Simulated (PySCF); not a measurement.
Gas-phase reaction: GaH + GaCl3 → GaCl + GaHCl2

Energies from PySCF (xtb for GFN2), thermal terms from the rigid-rotor harmonic-oscillator model, ideal gas at 1 bar. † marks an energy on the PBE0/def2-TZVP geometry and frequencies; other levels use their own. MP2 and CCSD(T) freeze the core. 6-31G* has spherical d functions here. All species are closed-shell singlets. B3LYP is the form with VWN-RPA correlation. Ga: all electrons, no relativistic terms. GaH, GaHCl2: computed as isolated molecules; such fragments, hydroxides, amides, oligomers or adducts are transient or little studied in the gas. MP2 isn't extrapolated to the basis-set limit; its ΔH°(298 K) is -91.5 kJ in def2-SVP and -101.7 kJ in def2-TZVPP. CCSD(T) isn't extrapolated to the basis-set limit; its ΔH°(298 K) is -88.7 kJ in def2-SVP and -97.1 kJ in def2-TZVPP. The harmonic model lacks anharmonicity and excited electronic states, which grow with temperature; levels with a mode under 35 cm⁻¹ are left out.

| level | ΔE electronic, kJ | ΔH°(298 K), kJ | ΔS°(298 K), J/K | ΔG°(2500 K), kJ |
|---|---|---|---|---|
| B3LYP/6-31G* | -118 | -113 | 15 | -142 |
| B3LYP/def2-TZVP† | -115 | -111 | 15 | -139 |
| CCSD(T)/def2-SVP† | -93 | -89 | 15 | -117 |
| GFN2-xTB | -107 | -101 | 11 | -116 |
| MP2/def2-SVP† | -96 | -91 | 15 | -120 |
| PBE/def2-TZVP† | -116 | -112 | 15 | -140 |
| PBE0/def2-QZVP† | -112 | -108 | 15 | -136 |
| PBE0/def2-SVP† | -111 | -106 | 15 | -135 |
ΔH° is lowest at B3LYP/6-31G* and highest at CCSD(T)/def2-SVP†. No reference value is set beside these.
